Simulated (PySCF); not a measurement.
Gas-phase reaction: GaH₂Cl + 3 GaCl₃ = 2 HCl + 4 GaCl₂

Method: PySCF energies plus ideal-gas RRHO corrections (1 bar). † marks an energy on the PBE0/def2-TZVP geometry and frequencies. Open shells (unrestricted): GaCl₂ (multiplicity 2); the rest are closed-shell singlets. Ga: all electrons, no relativistic terms. GaH₂Cl, GaCl₂: computed as isolated molecules; such fragments, hydroxides, amides, oligomers or adducts are transient or little studied in the gas.

PBE/def2-TZVP† gives ΔH°(298 K) = 528 kJ.

Task: What do LDA/def2-TZVP†, r2SCAN/def2-TZVP†, PBE0/def2-QZVP† give?

Result: LDA/def2-TZVP†: 618 kJ; r2SCAN/def2-TZVP†: 571 kJ; PBE0/def2-QZVP†: 558 kJ. For scale, ΔH°(298 K) is 528 kJ at this level, 600 kJ at ωB97M-V/def2-TZVP†, and runs from 479 to 653 kJ over the 20 levels computed.
